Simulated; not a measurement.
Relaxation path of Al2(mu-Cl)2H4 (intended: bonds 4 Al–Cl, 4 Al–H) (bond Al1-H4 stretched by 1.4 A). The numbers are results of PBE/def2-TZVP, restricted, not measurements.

```xyz
8

Al     1.4781     0.0011    -0.1582
Al    -1.6370    -0.0036    -0.1539
Cl    -0.0838     1.5468    -0.1542
H      2.8259     0.0189     2.4551
H      2.1685    -0.0047    -1.5347
Cl    -0.0771    -1.5471    -0.1410
H     -2.3419    -0.0014     1.2152
H     -2.3327    -0.0102    -1.5280
```
Charge 0, spin multiplicity 1.

Energy above the end point at the optimiser's evaluations (trial steps that it rejected included):

(evaluation, kcal/mol): (1, 74.30); (2, 55.51); (3, 37.95); (4, 21.13); (5, 7.37); (6, 0.73); (7, 0.03); (8, 0.02); (9, 0.00)

Distances along the way (Å):

| evaluation | Al1–H4 | Al2–Cl6 | Al1–Cl6 |
|---|---|---|---|
| 1 | 2.94 | 2.19 | 2.19 |
| 2 | 2.65 | 2.26 | 2.25 |
| 4 | 2.05 | 2.36 | 2.35 |
| 5 | 1.79 | 2.36 | 2.37 |
| 7 | 1.58 | 2.32 | 2.32 |
| 9 | 1.58 | 2.32 | 2.32 |

Outcome: the intended bonds are there; minimum (D2h).
